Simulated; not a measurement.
Defect: Al vacancy in Ti2AlC (P6_3/mmc), neutral cell. The step: one Al atom jumps into the vacancy from a nearby Al site; the atom moves 3.14 Å along (-1.02, 0.00, 0.00) of the unit cell; the moving atom starts with neighbours Al at 3.00, Al at 3.04, Al at 3.05, Al at 3.09, Al at 3.11; 2 Ti at 2.88, 2 Ti at 2.89, 2 Ti at 2.90 Å and ends with Al at 3.00, Al at 3.04, Al at 3.05, Al at 3.09, Al at 3.11; 2 Ti at 2.88, 2 Ti at 2.89, 2 Ti at 2.90 Å. A PBE band (plane-wave PAW, a 2×2×1 k-point mesh through Γ, 72 host sites, 17 SCF runs with any check of the saddle's order, static, no finite-size correction) gives a forward barrier of 0.84 eV. The saddle point's order was not checked, and it lies on a symmetry element of the cell, where a band can be held. Forms of the defect that were not tried may lie lower.

Single points at the band's start and saddle point can refine it. Rough cost of one point, in units of the band's mean SCF on the same machine:

| Level | Cost of one point |
|---|---|
| PBE, a 3×3×2 k-point mesh shifted by half a step along c | about 4 |
| r2SCAN at 500 eV, a 2×2×1 k-point mesh through Γ | about 3 |

Q: Which of these move the barrier by more than 0.1 eV, and how far does each move it?

A: Not one does. PBE, a 3×3×2 k-point mesh shifted by half a step along c: -0.03 eV; r2SCAN at 500 eV, a 2×2×1 k-point mesh through Γ: +0.06 eV. Each functional is compared with PBE at the same k-points.

The program is a first-principles code.
